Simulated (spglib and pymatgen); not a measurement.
Simulated powder pattern, Co Kα, λ = 1.79026 Å (kinematic, ideal powder, no thermal factors, no anomalous dispersion; the 14 strongest lines at most, above 1 %, up to 2θ = 90°):

| 2θ (°) | I/Imax (%) |
|---|---|
| 18.71 | 100 |
| 22.11 | 14 |
| 35.59 | 25 |
| 37.58 | 83 |
| 37.94 | 19 |
| 45.10 | 12 |
| 46.32 | 62 |
| 51.90 | 9.9 |
| 56.30 | 9.0 |
| 58.37 | 26 |
| 62.35 | 30 |
| 73.32 | 11 |
| 80.22 | 18 |
| 81.10 | 8.9 |

Problem. Which structure gives this pattern?
A) CuH2SeO5, P-1 (No. 2), a = 5.1817 Å, b = 5.6861 Å, c = 7.6637 Å, α = 101.46°, β = 106.58°, γ = 98.72°
B) Cu2H3ClO3, P2₁/m (No. 11), a = 5.7418 Å, b = 6.1733 Å, c = 5.8011 Å, α = γ = 90.00°, β = 90.60°
C) CuH2SO5, P-1 (No. 2), a = 5.0567 Å, b = 5.2451 Å, c = 7.8166 Å, α = 108.98°, β = 108.00°, γ = 90.42°
D) Cu2H3ClO3, R-3m, hexagonal axes (No. 166), a = b = 6.9167 Å, c = 14.0036 Å, α = β = 90.00°, γ = 120.00°

Solution. D, Cu2H3ClO3, R-3m, hexagonal axes (No. 166), a = b = 6.9167 Å, c = 14.0036 Å, α = β = 90.00°, γ = 120.00°

Other candidates: CuH2SeO5, DFT-relaxed, Materials Project mp-23955; CuH2SO5, DFT-relaxed, Materials Project mp-24522; Cu2H3ClO3, DFT-relaxed, Materials Project mp-559094.

The structure is the DFT-relaxed one (GGA, GGA+U or r2SCAN) of Materials Project entry mp-642737. Analysis: spglib and pymatgen, 0.01 Å.
